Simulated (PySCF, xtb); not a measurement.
C3H11ClSi2, SMILES [Si@@](CC)(Cl)(C)[SiH3].

GFN2-xTB (xtb) at its own geometry gives an orbital gap of 4.44 eV and a dipole moment of 1.94 D.

Geometry optimised at r2SCAN-D4/def2-SVP. The structure was generated by enumeration; whether it is a known compound was not checked. The values are those of a single conformer.

Question: What does PBE0/def2-TZVP (PySCF) give? (Estimate from the structure and the level; the computed values follow.)

Answer: gap 7.74 eV (levels -7.71 and 0.02 eV), dipole 2.14 D.
